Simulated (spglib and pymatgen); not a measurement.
```
Eu3Rh
1.0
    7.71748     0.00000     0.00000
    0.00000     9.73646     0.00000
    0.00000     0.00000     6.62483
Eu Rh
12 4
Direct
  0.17125   0.56728   0.83752
  0.82875   0.43272   0.16248
  0.32875   0.43272   0.33752
  0.67125   0.56728   0.66248
  0.67125   0.93272   0.66248
  0.32875   0.06728   0.33752
  0.82875   0.06728   0.16248
  0.17125   0.93272   0.83752
  0.04282   0.75000   0.35978
  0.95718   0.25000   0.64022
  0.45718   0.25000   0.85978
  0.54282   0.75000   0.14022
  0.38041   0.75000   0.54291
  0.61959   0.25000   0.45709
  0.11959   0.25000   0.04291
  0.88041   0.75000   0.95709
```

Problem. Give the reciprocal lattice vectors (with 2π) and the volume of the Brillouin zone.

Solution. rows in 1/Å:
```
0.8141  0.0000  0.0000
0.0000  0.6453  0.0000
0.0000  0.0000  0.9484
```

Zone volume 0.4983 Å⁻³.

Problem. Reduce the Γ-centred 6×6×8 Monkhorst–Pack mesh by symmetry and time reversal: how many points are left?

Solution. 80 of 288.

The structure is the DFT-relaxed one (GGA, GGA+U or r2SCAN) of Materials Project entry mp-1189512. Worked out with spglib and pymatgen to 0.01 Å.
